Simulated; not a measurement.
# Refining one setting for a sheet of ZrS₂ (3 atoms in the cell)

```
ZrS2
1.0
    3.58113     0.00000     0.00000
   -1.79056     3.10135     0.00000
    0.00000     0.00000    16.94733
Zr S
1 2
Direct
  0.00000   0.00000   0.50000
  0.33333   0.66667   0.58696
  0.66667   0.33333   0.41304
```

Level of theory: PBE, harder PAW files (source: dft) (plane waves).

The starting cell was generated: these elements placed on a structure prototype, without a prior relaxation; it need not be a known phase or ordering of this composition. Its lattice was rescaled in the plane by a random factor within 2.5 % of one.

Held fixed: basis.ecutwfc = 510 eV; kpoints.mp_grid.grid = 7 7 1; hamiltonian.xc = pbe; hamiltonian.pseudopotentials = {kind: paw, source: dft}; scf.occupations.method = fermi_dirac; scf.occupations.width = 0.1 eV.

ΔF is the free energy per atom less that of the last row (28.0).

The series runs over vacuum between outermost atoms (Å) = 3.0; 4.0; 5.0; 6.0; 8.0; 10.0; 12.0; 14.0; 15.0; 18.0; 22.0; 28.0.

From which setting on does the gap on the mesh stay within 0.01 eV of the last one?

From vacuum between outermost atoms (Å) = 6.0 on; the one before it is off by 0.013 eV. The value it settles on is 0.963 eV at this level of theory and with the other settings as held.

From which setting on does the largest force stay within 0.02 eV/Å of the last one?

From vacuum between outermost atoms (Å) = 4.0 on; the one before it is off by 0.049 eV/Å. The value it settles on is 0.272 eV/Å at this level of theory and with the other settings as held.

```tsv
vacuum between outermost atoms (Å)	ΔF (meV/atom)	largest force (eV/Å)	gap on the mesh (eV)	plane waves	iterations
3.0	-35.5	0.223	1.027	1761	8
4.0	-3.3	0.263	1.004	2029	9
5.0	2.0	0.266	0.976	2333	9
6.0	1.39	0.269	0.966	2613	9
8.0	0.18	0.272	0.963	3233	9
10.0	0.02	0.272	0.963	3815	9
12.0	0.00	0.272	0.963	4411	9
14.0	0.00	0.272	0.963	4971	9
15.0	0.00	0.272	0.963	5275	9
18.0	0.00	0.272	0.963	6149	9
22.0	0.00	0.272	0.963	7351	9
28.0	0.00	0.272	0.963	9113	9
```

The gap is read on the k-point mesh of the run and can differ from the gap over the whole zone at this level.

Keys are those of the program.
